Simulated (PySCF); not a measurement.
Gas-phase reaction: 2 AlCH3 + H2 ⇌ AlH(CH3)2 + AlH

Energies from PySCF, thermal terms from the rigid-rotor harmonic-oscillator model, ideal gas at 1 bar. † marks an energy on the PBE0/def2-TZVP geometry and frequencies; other levels use their own. MP2 freezes the core. 6-31G* has spherical d functions here. All species are closed-shell singlets. B3LYP is the form with VWN-RPA correlation. AlCH3, AlH(CH3)2: computed as isolated molecules; such fragments, hydroxides, amides, oligomers or adducts are transient or little studied in the gas. MP2 isn't extrapolated to the basis-set limit.

B3LYP/6-31G* gives ΔH°(298 K) = -105 kJ.

What do HF/def2-TZVP†, PBE0/def2-TZVP, MP2/def2-SVP† give?

HF/def2-TZVP†: -121 kJ; PBE0/def2-TZVP: -113 kJ; MP2/def2-SVP†: -117 kJ. For scale, ΔH°(298 K) is -105 kJ at this level, -110 kJ at ωB97M-V/def2-TZVP†, and runs from -126 to -91 kJ over the 19 levels computed († marks an energy on the PBE0/def2-TZVP geometry).
